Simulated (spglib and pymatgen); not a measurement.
```yaml
crystal:
  lattice:
    - [4.62033, 0.00000, 0.00000]
    - [-2.31016, 4.00132, 0.00000]
    - [0.00000, 0.00000, 16.85175]
  atoms:
    - { symbol: Nd, position: [0.00000, 0.00000, 0.00000] }
    - { symbol: Nd, position: [0.00000, 0.00000, 0.50000] }
    - { symbol: Nd, position: [0.00000, 0.00000, 0.75000] }
    - { symbol: Nd, position: [0.00000, 0.00000, 0.25000] }
    - { symbol: Sb, position: [0.66667, 0.33333, 0.88981] }
    - { symbol: Sb, position: [0.33333, 0.66667, 0.11019] }
    - { symbol: Sb, position: [0.33333, 0.66667, 0.38981] }
    - { symbol: Sb, position: [0.66667, 0.33333, 0.61019] }
    - { symbol: Au, position: [0.33333, 0.66667, 0.83837] }
    - { symbol: Au, position: [0.66667, 0.33333, 0.16163] }
    - { symbol: Au, position: [0.66667, 0.33333, 0.33837] }
    - { symbol: Au, position: [0.33333, 0.66667, 0.66163] }
```

### Question
Compute the reciprocal basis b1, b2, b3 (a_i·b_j = 2π δ_ij).

### Answer
rows in 1/Å:
```
1.3599  0.7851  0.0000
0.0000  1.5703  0.0000
0.0000  0.0000  0.3729
```

Zone volume 0.7962 Å⁻³.

### Question
Reduce the Γ-centred 6×6×2 Monkhorst–Pack mesh by symmetry and time reversal: how many points are left?

### Answer
14 of 72.

Coordinates from mp-1095305 of the Materials Project (computed, not measured). Analysis: spglib and pymatgen, 0.01 Å.
